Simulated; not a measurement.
Input and output of a self-consistent single point for a sheet of SnS2 (3 atoms in the cell) (unnamed code)

Method of the run: PBE, PAW files (plane waves; the unnamed code).

The input file:

Input for a build of the unnamed code from before 0.2:
```yaml
# SnS2
crystal:
  lattice:
    - [3.611423, 0.000000, 0.000000]
    - [-1.805712, 3.127584, 0.000000]
    - [0.000000, 0.000000, 16.936299]
  atoms:
    - { symbol: Sn, position: [0.007978, 0.013069, 0.501034] }
    - { symbol: S, position: [0.336295, 0.664836, 0.586581] }
    - { symbol: S, position: [0.655727, 0.322095, 0.412385] }
basis:
  ecutwfc: 420.0
kpoints:
  mp_grid: { grid: [9, 9, 1] }
hamiltonian:
  xc: pbe
  pseudopotentials: { paw: { folder: ./paw }, kind: paw }
scf:
  occupations: { method: fermi_dirac, width: 0.136 }
output:
  forces: true
  eigenvalues: true
  stress: true
```

Output, abridged:

```
WARN dft: RAYON_NUM_THREADS=1 ignored (pool sized by the plan → 1); use --threads N
scf.n_bands auto-derived: 18 (N_el = 26.0; filled up to band 13; 17 by the electrons, moments and atoms)
Pseudopotentials: kind: paw
Pseudopotential: Sn, paw, valence charge 14
Pseudopotential: S, paw, valence charge 6
Crystal: 3 atoms, lattice volume = 191.296 Å³
Basis set: ecut = 420 eV, 3705 PW (Γ), exchange–correlation on 50×50×240 points (8 copies of the dense FFT grid, shifted against one another)
Bands: 18, of which v1, the nominal top of the filled ones, is band 13 counted from 1 (12 counted from 0)
Symmetry: 1 space group operations
Space group: P1 (ITA 1), of the structure as read, at distance tolerance 5.8e-5 Å
k-points: 41 of 81 (time reversal used)
Initial density: superposition of atomic densities (neutral atoms: chi_scale 0, normalization atom)
Initial wavefunctions: pseudopotential atomic-orbital guess
Eigensolver: davidson
Functional: x = pbe(κ = 0.804, μ = 0.2195149727645171), c = pbe(β = 0.06672455060314922)
SCF iter   1: F=—  HF=-7830.008479 eV  |F-HF|=—  |Δ(HF+E_count)|=         —  Δρ=2.49e-2  dr2=1.82e0  ethr=3.10e-3  ⟨swp⟩=9.3  Hψ=5486  notcnv=0
all-band conjugate gradients solve this SCF's bands
preconditioner: auto → none
SCF iter   2: F=—  HF=-7829.573920 eV  |F-HF|=—  |Δ(HF+E_count)|=   4.35e-1  Δρ=1.16e-2  dr2=4.67e-1  ethr=3.10e-3  ⟨swp⟩=4.0  Hψ=2252  notcnv=0
SCF iter   3: F=—  HF=-7829.514201 eV  |F-HF|=—  |Δ(HF+E_count)|=   5.97e-2  Δρ=6.66e-3  dr2=2.35e-1  ethr=1.80e-3  ⟨swp⟩=3.6  Hψ=1758  notcnv=0
SCF iter   4: F=—  HF=-7829.493998 eV  |F-HF|=—  |Δ(HF+E_count)|=   2.02e-2  Δρ=4.03e-3  dr2=9.01e-2  ethr=9.05e-4  ⟨swp⟩=3.2  Hψ=1425  notcnv=0
SCF iter   5: F=—  HF=-7829.480324 eV  |F-HF|=—  |Δ(HF+E_count)|=   1.37e-2  Δρ=2.03e-3  dr2=7.56e-3  ethr=3.47e-4  ⟨swp⟩=1.5  Hψ=818  notcnv=0
SCF iter   6: F=—  HF=-7829.480022 eV  |F-HF|=—  |Δ(HF+E_count)|=   3.02e-4  Δρ=6.70e-4  dr2=7.98e-4  ethr=2.91e-5  ⟨swp⟩=2.1  Hψ=945  notcnv=0
SCF iter   7: F=—  HF=-7829.480056 eV  |F-HF|=—  |Δ(HF+E_count)|=   3.34e-5  Δρ=1.26e-4  dr2=2.72e-5  ethr=3.07e-6  ⟨swp⟩=2.4  Hψ=1037  notcnv=0
SCF iter   8: F=—  HF=-7829.480058 eV  |F-HF|=—  |Δ(HF+E_count)|=   2.27e-6  Δρ=2.93e-5  dr2=1.09e-6  ethr=1.05e-7  ⟨swp⟩=2.4  Hψ=1189  notcnv=0
SCF iter   9: F=-7829.480059 eV  HF=-7829.480059 eV  |F-HF|=1.93e-8  |Δ(HF+E_count)|=   9.85e-7  Δρ=4.34e-6  dr2=2.81e-8  ethr=3.85e-10  ⟨swp⟩=9.6  Hψ=4904  notcnv=0
SCF 1 converged in 9 iterations: F = -7829.480059 eV  dr2 = 2.81e-8
SCF converged after 9 iterations
Free energy (F): -7829.480059 eV
Harris-Foulkes:  -7829.480059 eV  (|F-HF|=1.93e-8)
Internal energy: -7829.478843 eV  (E = F + TS)
E sigma→0 (E₀):  -7829.479451 eV
Entropy (-TS):   -0.001216 eV (-0.405 meV/atom)
Fermi energy:    -1.129665 eV
--- Per-component energies (eV) ---
  E_band       = -338.515325
  E_kinetic    = 380.538308
  E_local      = -10287.518488  (includes V_loc(G=0)·N_el)
  E_nonlocal   = 214.615123
  E_hartree    = 4972.673322
  E_xc         = -302.882268
  E_vxc        = -244.812724  (∫ρ·V_xc dr)
  E_paw        = -5589.305416  (= ΣΔE_a)
  E_vpaw       = -346.689290  (= ΣTr[D̂ρ^β])
  E_aug_tail   = 0.000298  (compensation charges beyond the density's cutoff)
  E_ewald      = 2782.400278
  E_smearing   = -0.001216  (= −TS)
  E_closure    = 0.000000  (closes the sum)
  Σ components = -7829.480059   (vs F -7829.480059, Δ=0.00e0)
--- Forces (eV/Å), atoms counted from 1 ---
  atom   1  Sn    -0.07028709    -0.42061092    -0.51150440
  atom   2  S     -0.04756924     0.18132416     0.67935262
  atom   3  S      0.11785617     0.23929437    -0.16783100
  max |Σ_I F_I| component: 1.72e-5 eV/Å
--- Stress (GPa, compression-positive) ---
        1.837632       0.032416      -0.205922
        0.032416       1.900303      -0.080876
       -0.205922      -0.080876       1.035409
  P = ⅓ Tr σ = 1.5911 GPa (15.911 kbar)
  The stress holds the Pulay correction. Without it, at fixed plane waves, as pw.x and ABINIT print it: P = 1.5865 GPa
--- Band table (eV; the first three rows and the last of 41) ---
  k-point 0: bands = ["-22.8722", "-22.8696", "-22.8178", "-22.7906", "-22.7896", "-15.7703", "-13.9012", "-7.0534", "-3.0444", "-2.6239", "-2.5446", "-2.1316", "-2.0256", "0.5927", "1.9081", "3.4540", "3.5840", "4.1994"]
  k-point 1: bands = ["-22.8800", "-22.8613", "-22.8117", "-22.7967", "-22.7895", "-15.6272", "-13.7948", "-7.0733", "-3.5219", "-2.9772", "-2.9284", "-2.6006", "-2.0556", "1.0198", "2.5226", "3.3181", "3.8586", "4.4478"]
  k-point 2: bands = ["-22.9040", "-22.8428", "-22.8118", "-22.7927", "-22.7858", "-15.2112", "-13.5201", "-7.3051", "-4.9305", "-3.6315", "-3.5221", "-2.8021", "-2.1042", "0.8325", "2.9099", "4.0704", "4.4282", "4.7661"]
  k-point 40: bands = ["-22.9386", "-22.8396", "-22.8271", "-22.7745", "-22.7539", "-14.1672", "-13.0693", "-8.5696", "-6.1876", "-4.7560", "-4.2199", "-2.7585", "-2.4180", "0.2667", "3.4126", "4.0794", "4.6342", "4.9403"]
```

The run converged in 9 iterations.

The starting cell was generated: these elements placed on a structure prototype, without a prior relaxation; it need not be a known phase or ordering of this composition. Its atoms were displaced at random.
